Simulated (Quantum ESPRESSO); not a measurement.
Output of a Quantum ESPRESSO run (abridged):

```
     file Ca.pbe-spn-rrkjus_psl.1.0.0.UPF: wavefunction(s)  3S renormalized
     G-vector sticks info
     --------------------
     sticks:   dense  smooth     PW     G-vecs:    dense   smooth      PW
     Sum        1189     805    253                27317    14841    2565

     bravais-lattice index     =            2
     lattice parameter (alat)  =      10.7525  a.u.
     unit-cell volume          =     310.7946 (a.u.)^3
     number of atoms/cell      =            2
     number of atomic types    =            2
     number of electrons       =        16.00
     number of Kohn-Sham states=           12
     kinetic-energy cutoff     =      50.0000  Ry
     charge density cutoff     =     300.0000  Ry
     scf convergence threshold =      1.0E-08
     mixing beta               =       0.7000
     number of iterations used =            8  plain     mixing
     Exchange-correlation= PBE
                           (   1   4   3   4   0   0   0)

     crystal axes: (cart. coord. in units of alat)
               a(1) = (  -0.500000   0.000000   0.500000 )
               a(2) = (   0.000000   0.500000   0.500000 )
               a(3) = (  -0.500000   0.500000   0.000000 )

     reciprocal axes: (cart. coord. in units 2 pi/alat)
               b(1) = ( -1.000000 -1.000000  1.000000 )
               b(2) = (  1.000000  1.000000  1.000000 )
               b(3) = ( -1.000000  1.000000 -1.000000 )

     ./Ca.pbe-spn-rrkjus_psl.1.0.0.UPF
     Pseudo is Ultrasoft + core correction, Zval = 10.0
     Using radial grid of 1169 points,  6 beta functions with:
     Q(r) pseudized with 0 coefficients

     ./S.pbe-n-rrkjus_psl.1.0.0.UPF
     Pseudo is Ultrasoft + core correction, Zval =  6.0
     Using radial grid of 1151 points,  6 beta functions with:
     Q(r) pseudized with 0 coefficients

     atomic species   valence    mass     pseudopotential
     Ca               10.00    40.07800     Ca( 1.00)
     S                 6.00    32.06000     S ( 1.00)

     48 Sym. Ops., with inversion, found

   Cartesian axes

     site n.     atom                  positions (alat units)
         1        Ca     tau(   1) = (   0.0000000   0.0000000   0.0000000  )
         2        S      tau(   2) = (  -0.5000000   0.5000000   0.5000000  )

     number of k points=    47  Fermi-Dirac smearing, width (Ry)=  0.0015
                       cart. coord. in units 2pi/alat
        k(    1) = (   0.0000000   0.0000000   0.0000000), wk =   0.0020000
        k(    2) = (  -0.1000000   0.1000000  -0.1000000), wk =   0.0160000
        k(    3) = (  -0.2000000   0.2000000  -0.2000000), wk =   0.0160000
   [... 44 lines left out ...]

     Dense  grid:    27317 G-vectors     FFT dimensions: (  45,  45,  45)

     Smooth grid:    14841 G-vectors     FFT dimensions: (  36,  36,  36)

     Initial potential from superposition of free atoms

     starting charge      15.9952, renormalised to      16.0000

     Self-consistent Calculation

     iteration #  1     ecut=    50.00 Ry     beta= 0.70
     Davidson diagonalization with overlap
     ethr =  1.00E-02,  avg # of iterations =  8.4

     Threshold (ethr) on eigenvalues was too large:
     Diagonalizing with lowered threshold

     Davidson diagonalization with overlap
     ethr =  5.98E-04,  avg # of iterations =  5.1

     total energy              =     -96.29170551 Ry
     estimated scf accuracy    <       0.08242270 Ry

     iteration #  2     ecut=    50.00 Ry     beta= 0.70
     Davidson diagonalization with overlap
     ethr =  5.15E-04,  avg # of iterations =  6.3

     total energy              =     -96.31790716 Ry
     estimated scf accuracy    <       0.03251821 Ry

     iteration #  3     ecut=    50.00 Ry     beta= 0.70
     Davidson diagonalization with overlap
     ethr =  2.03E-04,  avg # of iterations =  3.8

     total energy              =     -96.32483768 Ry
     estimated scf accuracy    <       0.00073559 Ry

   [... 5 blocks of this kind left out ...]

     iteration #  9     ecut=    50.00 Ry     beta= 0.70
     Davidson diagonalization with overlap
     ethr =  3.40E-10,  avg # of iterations =  4.8

     total energy              =     -96.32624453 Ry
     estimated scf accuracy    <       0.00000002 Ry

     iteration # 10     ecut=    50.00 Ry     beta= 0.70
     Davidson diagonalization with overlap
     ethr =  1.03E-10,  avg # of iterations =  3.7

     End of self-consistent calculation

          k = 0.0000 0.0000 0.0000 (  1837 PWs)   bands (ev):

   -33.1462 -14.1212 -14.1212 -14.1212  -5.2644   6.0618   6.0618   6.0618
    10.2273  10.2273  10.2275  10.2293

          k =-0.1000 0.1000-0.1000 (  1874 PWs)   bands (ev):

   -33.1452 -14.1379 -14.1226 -14.1226  -5.1944   5.6114   5.9114   5.9114
    10.2213  10.3776  10.3789  10.7515

   [... 45 blocks of this kind left out ...]

     the Fermi energy is     7.3538 ev

!    total energy              =     -96.32624453 Ry
     estimated scf accuracy    <          2.1E-10 Ry
     smearing contrib. (-TS)   =       0.00000000 Ry
     internal energy E=F+TS    =     -96.32624453 Ry

     The total energy is F=E-TS. E is the sum of the following terms:
     one-electron contribution =     -27.70628337 Ry
     hartree contribution      =      18.89259451 Ry
     xc contribution           =     -17.36084523 Ry
     ewald contribution        =     -70.15171044 Ry

     convergence has been achieved in  10 iterations

     Forces acting on atoms (cartesian axes, Ry/au):

     atom    1 type  1   force =    -0.00000000   -0.00000000    0.00000000
     atom    2 type  2   force =     0.00000000    0.00000000    0.00000000

     Total force =     0.000000     Total SCF correction =     0.000000

          total   stress  (Ry/bohr**3)                   (kbar)     P=        4.92
   0.00003347   0.00000000   0.00000000            4.92        0.00        0.00
   0.00000000   0.00003347  -0.00000000            0.00        4.92       -0.00
   0.00000000  -0.00000000   0.00003347            0.00       -0.00        4.92

   JOB DONE.
```

**Question.** Write an input that gives this output.

**Answer.** Other spellings and defaults could give the same log, and not every line can be read from it. The input that was run (DFT, PBE, plane waves, PSlibrary ultrasoft (PBE, semicore) pseudopotentials):

```fortran
&control
    calculation = 'scf'
    outdir = './work'
    pseudo_dir = './'
    tprnfor = .true.
    tstress = .true.
/
&system
    ibrav = 2
    celldm(1) = 10.7525416491
    nat = 2
    ntyp = 2
    ecutwfc = 50
    ecutrho = 300
    occupations = 'smearing'
    smearing = 'fermi-dirac'
    degauss = 0.00147
/
&electrons
    conv_thr = 1.0d-8
    mixing_beta = 0.7
/
ATOMIC_SPECIES
Ca    40.0780  Ca.pbe-spn-rrkjus_psl.1.0.0.UPF
S     32.0600  S.pbe-n-rrkjus_psl.1.0.0.UPF
ATOMIC_POSITIONS crystal
Ca    0.0000000000    0.0000000000    0.0000000000
S     0.5000000000    0.5000000000    0.5000000000
K_POINTS automatic
10 10 10  0 0 0
```

The starting cell has typed, rounded lattice constants, without a prior relaxation at this level.
